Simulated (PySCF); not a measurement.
Sn(H)3(NMe2) (C2H9NSn), SMILES [SnH3][N](C)C. Atoms are numbered in the order given.

```xyz
13

Sn     0.8197     0.0064     0.0000
N     -1.2234    -0.2654     0.0000
C     -1.9546     0.0514     1.2079
C     -1.9546     0.0514    -1.2079
H      1.2786     1.6770     0.0000
H      1.3853    -0.7580     1.4299
H      1.3853    -0.7580    -1.4299
H     -2.9182    -0.4953     1.2276
H     -2.2000     1.1321     1.3217
H     -1.3898    -0.2575     2.1028
H     -2.2000     1.1321    -1.3217
H     -2.9182    -0.4953    -1.2276
H     -1.3898    -0.2575    -2.1028
```

Geometry: B3LYP-D3(BJ)/def2-SVP. The structure was generated by enumeration; whether it is a known compound was not checked. The def2 effective core potentials stand for the cores of Sn; spin–orbit coupling is left out.

Calculation: B3LYP-D3(BJ)/def2-SVP (PySCF).

Frequencies are harmonic and unscaled.

**Question.** Give all harmonic wavenumbers and intensities. (The exact figures need the calculation; the answer reports its results.)

**Answer.** 
```
mode  ν (cm⁻¹)  IR (km/mol)  Raman (Å⁴/amu)  depolarisation  moving atoms (share of kinetic energy)
----  --------  -----------  --------------  --------------  --------------------------------------
1           97          0.2             0.5            0.75                          H 90 %, C 10 %
2          146          2.2             1.4            0.57                  H 53 %, N 34 %, C 10 %
3          218          0.1             0.4            0.75                  C 45 %, H 35 %, N 16 %
4          251          0.1             0.6            0.75                                  H 98 %
5          264          1.9             0.3            0.47                          H 78 %, N 13 %
6          309          8.2             5.9            0.33         C 45 %, H 28 %, Sn 16 %, N 11 %
7          484         59.1            23.1            0.64                           H 88 %, N 9 %
8          503         43.6            14.2            0.75                                  H 88 %
9          528         15.8            16.1            0.15                  N 35 %, C 31 %, H 27 %
10         685        163.1            17.7            0.74                                  H 98 %
11         711        159.5            33.5            0.74                                  H 98 %
12         716         59.2            33.2            0.75                                  H 99 %
13         984         70.2            12.2            0.62                  C 44 %, H 29 %, N 27 %
14        1085          3.6             3.4            0.75                          H 71 %, C 25 %
15        1116          1.9             4.1            0.75                          H 80 %, C 20 %
16        1159          3.1             4.6            0.09                  H 70 %, C 19 %, N 11 %
17        1234         78.6             1.5            0.75                  N 57 %, C 31 %, H 12 %
18        1265          8.1            12.1            0.20                  H 46 %, N 30 %, C 24 %
19        1432          2.2            19.6            0.75                          H 87 %, C 12 %
20        1450          5.9             5.8            0.75                           H 92 %, C 8 %
21        1450          6.5            32.6            0.75                                  H 96 %
22        1465         25.4             7.7            0.74                          H 88 %, C 11 %
23        1482         16.8             4.5            0.75                                  H 96 %
24        1497          2.2            28.3            0.72                                  H 96 %
25        1846        203.2           228.4            0.20                                  H 99 %
26        1907        109.5           231.7            0.09                                 H 100 %
27        1918        177.1           107.5            0.75                                  H 99 %
28        2913         64.6            42.3            0.75                                  H 95 %
29        2918        180.8           254.9            0.13                                  H 95 %
30        2995        118.0           345.4            0.33                                  H 93 %
31        2999          9.9            32.2            0.75                                  H 92 %
32        3082         23.8            41.7            0.75                           H 91 %, C 9 %
33        3083         22.7            77.9            0.65                           H 91 %, C 9 %
```
